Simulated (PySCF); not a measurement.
Gas-phase reaction: 2 GaH₃.NH₃ → Ga₂H₆ + 2 NH₂ + 2 H

Method: PySCF energies plus ideal-gas RRHO corrections (1 bar). † marks an energy on the PBE0/def2-TZVP geometry and frequencies; other levels use their own. MP2 and CCSD(T) freeze the core. Open shells (unrestricted): NH₂ (multiplicity 2), H (multiplicity 2); the rest are closed-shell singlets. Ga: all electrons, no relativistic terms. Adducts (GaH₃.NH₃) have no counterpoise correction, and HF, PBE, BLYP, B3LYP and PBE0 lack dispersion. GaH₃.NH₃, Ga₂H₆: computed as isolated molecules; such fragments, hydroxides, amides, oligomers or adducts are transient or little studied in the gas. MP2 isn't extrapolated to the basis-set limit. CCSD(T) isn't extrapolated to the basis-set limit.

| level | ΔH°(298 K), kJ |
|---|---|
| CCSD(T)/def2-SVP† | 952 |
| MP2/def2-SVP† | 968 |
| MP2/def2-TZVPP† | (withheld) |
| PBE/def2-SVP | (withheld) |
| PBE0/def2-TZVP | (withheld) |
| r2SCAN/def2-TZVP† | 923 |
| LDA/def2-TZVP† | 1091 |

Q: Fill in the missing entries.

A: 
- MP2/def2-TZVPP†, ΔH°(298 K), kJ: 967
- PBE/def2-SVP, ΔH°(298 K), kJ: 971
- PBE0/def2-TZVP, ΔH°(298 K), kJ: 930
